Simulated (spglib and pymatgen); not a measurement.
```cif
data_Cu2La
_chemical_formula_sum 'La1 Cu2'
_space_group_name_H-M_alt 'P6/mmm'
_space_group_IT_number 191
_space_group_name_Hall '-P 6 2'
_cell_length_a 4.30029
_cell_length_b 4.30029
_cell_length_c 3.85096
_cell_angle_alpha 90.000
_cell_angle_beta 90.000
_cell_angle_gamma 120.000
loop_
_atom_site_label
_atom_site_type_symbol
_atom_site_symmetry_multiplicity
_atom_site_Wyckoff_symbol
_atom_site_fract_x
_atom_site_fract_y
_atom_site_fract_z
_atom_site_occupancy
La1 La 1 a 0.00000 0.00000 0.00000 1
Cu1 Cu 2 d 0.33333 0.66667 0.50000 1
```

What layers does a cut along (100) meet, and what is the surface unit cell?

Surface mesh 3.851 Å × 4.300 Å, angle 90.0°, area 16.56 Å². The stacking repeats (up to a lateral shift) every 3.724 Å. Layers (atoms within 0.1 Å grouped), per mesh:

| layer | height (Å) | atoms | gap to next (Å) |
|---|---|---|---|
| 1 | 0.00 | Cu | 1.24 |
| 2 | 1.24 | La | 1.24 |
| 3 | 2.48 | Cu | 1.24 |

Coordinates from mp-2051 of the Materials Project (computed, not measured). Worked out with spglib and pymatgen to 0.01 Å.
